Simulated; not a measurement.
Space group Fd-3m, origin choice 1 (No. 227); a = b = c = 5.5063 Å, α = β = γ = 90.00°

```json
[
 {"atom": "Ir", "site": "8a", "symmetry": "-43m", "x": "0.0000", "y": "0.0000", "z": "0.0000"}
]
```

Task: Generate every atomic position in the conventional cell.

Result: 8 atoms, in fractional coordinates:

```tsv
atom	x	y	z
Ir	0.0000	0.0000	0.0000
Ir	0.0000	0.5000	0.5000
Ir	0.2500	0.2500	0.2500
Ir	0.2500	0.7500	0.7500
Ir	0.5000	0.0000	0.5000
Ir	0.5000	0.5000	0.0000
Ir	0.7500	0.2500	0.7500
Ir	0.7500	0.7500	0.2500
```

Relaxed structure: PBEsol, not spin-polarised, no dispersion term. These elements were put into this structure type; it need not be a real phase. (spglib and pymatgen; tolerance 0.01 Å.)
